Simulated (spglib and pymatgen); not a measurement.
```cif
data_Ru8Tm20
_chemical_formula_sum 'Tm20 Ru8'
_space_group_name_H-M_alt 'C2/c'
_space_group_IT_number 15
_space_group_name_Hall '-C 2yc'
_cell_length_a 15.52597
_cell_length_b 6.24079
_cell_length_c 7.24175
_cell_angle_alpha 90.000
_cell_angle_beta 97.206
_cell_angle_gamma 90.000
loop_
_atom_site_label
_atom_site_type_symbol
_atom_site_symmetry_multiplicity
_atom_site_Wyckoff_symbol
_atom_site_fract_x
_atom_site_fract_y
_atom_site_fract_z
_atom_site_occupancy
Tm1 Tm 8 f 0.09332 0.11576 0.41596 1
Tm2 Tm 8 f 0.28252 0.07692 0.18448 1
Tm3 Tm 4 e 0.00000 0.58182 0.25000 1
Ru1 Ru 8 f 0.10980 0.28741 0.07633 1
```

Question: Compute the powder pattern for Cu Kα radiation (λ = 1.54184 Å).

Answer: Simulated powder pattern, Cu Kα, λ = 1.54184 Å (kinematic, ideal powder, no thermal factors, no anomalous dispersion; the 30 strongest lines at most, above 1 %, up to 2θ = 90°):

```json
[
 {"2θ (°)": "28.63", "I/Imax (%)": "43", "hkl": "(-1 1 2)"},
 {"2θ (°)": "28.71", "I/Imax (%)": "21", "hkl": "(202)"},
 {"2θ (°)": "29.89", "I/Imax (%)": "14", "hkl": "(112)"},
 {"2θ (°)": "31.25", "I/Imax (%)": "83", "hkl": "(021)"},
 {"2θ (°)": "31.87", "I/Imax (%)": "39", "hkl": "(-4 0 2)"},
 {"2θ (°)": "31.96", "I/Imax (%)": "48", "hkl": "(-3 1 2)"},
 {"2θ (°)": "32.41", "I/Imax (%)": "100", "hkl": "(510)"},
 {"2θ (°)": "32.83", "I/Imax (%)": "35", "hkl": "(-2 2 1)"},
 {"2θ (°)": "33.42", "I/Imax (%)": "30", "hkl": "(-5 1 1)"},
 {"2θ (°)": "33.96", "I/Imax (%)": "44", "hkl": "(221)"},
 {"2θ (°)": "34.95", "I/Imax (%)": "15", "hkl": "(600)"},
 {"2θ (°)": "35.30", "I/Imax (%)": "44", "hkl": "(312)"},
 {"2θ (°)": "36.12", "I/Imax (%)": "45", "hkl": "(511)"},
 {"2θ (°)": "36.28", "I/Imax (%)": "35", "hkl": "(402)"},
 {"2θ (°)": "37.08", "I/Imax (%)": "25", "hkl": "(420)"},
 {"2θ (°)": "38.20", "I/Imax (%)": "16", "hkl": "(022)"},
 {"2θ (°)": "38.23", "I/Imax (%)": "28", "hkl": "(-4 2 1)"},
 {"2θ (°)": "38.82", "I/Imax (%)": "16", "hkl": "(-5 1 2)"},
 {"2θ (°)": "40.07", "I/Imax (%)": "49", "hkl": "(-1 1 3)"},
 {"2θ (°)": "40.55", "I/Imax (%)": "25", "hkl": "(-6 0 2)"},
 {"2θ (°)": "48.29", "I/Imax (%)": "21", "hkl": "(-3 3 1)"},
 {"2θ (°)": "49.52", "I/Imax (%)": "17", "hkl": "(331)"},
 {"2θ (°)": "52.64", "I/Imax (%)": "33", "hkl": "(-1 1 4)"},
 {"2θ (°)": "53.81", "I/Imax (%)": "21", "hkl": "(-5 3 1)"},
 {"2θ (°)": "56.07", "I/Imax (%)": "18", "hkl": "(423)"},
 {"2θ (°)": "57.40", "I/Imax (%)": "22", "hkl": "(-6 2 3)"},
 {"2θ (°)": "58.59", "I/Imax (%)": "21", "hkl": "(-1 3 3)"},
 {"2θ (°)": "59.16", "I/Imax (%)": "15", "hkl": "(821)"},
 {"2θ (°)": "60.06", "I/Imax (%)": "15", "hkl": "(10 0 0)"},
 {"2θ (°)": "60.75", "I/Imax (%)": "14", "hkl": "(041)"}
]
```

Structure: Materials Project mp-1104150, relaxed with DFT. By spglib and pymatgen, symprec 0.01 Å.
